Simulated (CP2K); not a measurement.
CP2K 2026.2, DFT, PBE, Gaussian and plane waves, DZVP-MOLOPT bases, GTH-PBE potentials: Rb2PdCl4, atoms displaced (from the phase in space group 123, mp-1025201) (Cl4Rb2Pd), 7 atoms. Basis and mesh were picked for this test and aren't claimed converged.

| Quantity | Result |
|---|---|
| cell | 7.25, 7.25, 4.35 Å; 90, 90, 90° |
| distance to the nearest atom | 2.24 to 3.31 Å |
| task | scf |
| basis | Cl=DZVP-MOLOPT-SR-GTH-q7 Rb=DZVP-MOLOPT-SR-GTH-q9 Pd=DZVP-MOLOPT-SR-GTH-q18 |
| GLOBAL/RUN_TYPE | ENERGY_FORCE |
| GLOBAL/PRINT_LEVEL | LOW |
| QS/METHOD | GPW |
| QS/EPS_DEFAULT | 1e-12 |
| MGRID/CUTOFF | 400 Ry |
| MGRID/REL_CUTOFF | 50 Ry |
| SCF/SCF_GUESS | ATOMIC |
| SCF/EPS_SCF | 1e-06 |
| SCF/MAX_SCF | 150 |
| SCF/DIAGONALIZATION/ALGORITHM | STANDARD |
| SCF/ADDED_MOS | 7 |
| SCF/SMEAR/METHOD | FERMI_DIRAC |
| SCF/SMEAR/ELECTRONIC_TEMPERATURE | [K] 300 |
| KPOINTS/SCHEME | MONKHORST-PACK 2 2 4 |
| KPOINTS/GAMMA_CENTERED | T |
| GLOBAL/PREFERRED_DIAG_LIBRARY | ELPA (default) |
| MGRID/NGRIDS | 4 (default) |
| basis functions | 105 |

Settings of this run: SCF/MIXING/METHOD = BROYDEN_MIXING, SCF/MIXING/ALPHA = 0.4, SCF/MIXING/NBUFFER = 8, SCF/MIXING/BETA = 2.5, SCF/MIXING/NSKIP = 0, SCF/MIXING/NMIXING = 2; 2 ranks.

| step | method | convergence | change of energy (Ha) |
|---|---|---|---|
| 1 | NoMix/Diag. | 2.02762711 | -2.36E+02 |
| 2 | Broy./Diag. | 0.13518952 | -2.67E+00 |
| 3 | Broy./Diag. | 0.36884560 | 1.69E+00 |
| 4 | Broy./Diag. | 0.03733357 | 1.84E+00 |
| 5 | Broy./Diag. | 0.03792153 | -3.54E-01 |
| 6 | Broy./Diag. | 0.00670131 | -3.11E-01 |
| 7 | Broy./Diag. | 0.00521839 | -1.04E-01 |
| 8 | Broy./Diag. | 0.00659604 | 5.32E-02 |
| 9 | Broy./Diag. | 0.00198492 | 3.26E-02 |
| 10 | Broy./Diag. | 0.00216401 | 3.19E-02 |
| 11 | Broy./Diag. | 0.00025040 | -3.42E-03 |
| 12 | Broy./Diag. | 0.00039418 | -1.03E-02 |
| 13 | Broy./Diag. | 0.00048964 | -4.48E-03 |
| 14 | Broy./Diag. | 0.00029819 | 2.32E-04 |
| 15 | Broy./Diag. | 0.00046760 | 4.75E-05 |
| 16 | Broy./Diag. | 0.00011824 | 1.52E-04 |
| 17 | Broy./Diag. | 0.00015903 | -1.97E-03 |
| 18 | Broy./Diag. | 0.00005835 | -9.78E-04 |
| 19 | Broy./Diag. | 0.00002622 | 2.45E-04 |
| 20 | Broy./Diag. | 0.00001980 | 3.31E-04 |
| 21 | Broy./Diag. | 0.00001523 | -1.08E-04 |
| 22 | Broy./Diag. | 0.00001080 | -1.50E-04 |
| 23 | Broy./Diag. | 0.00000747 | -6.77E-05 |
| 24 | Broy./Diag. | 0.00000238 | 2.85E-06 |
| 25 | Broy./Diag. | 0.00000303 | 1.35E-05 |
| 26 | Broy./Diag. | 0.00000081 | -9.95E-06 |

It converged after 26 SCF steps.

**Question.** The cycle is slow. Which setting should be changed?

**Answer.** One answer among several that fit: SCF/MIXING/BETA = 0.5 (default) (13 SCF steps), all else kept. The first change moves the result by: energy under 0.001 meV/atom, forces (largest component) 0.011 meV/Å. Counts are of single runs.
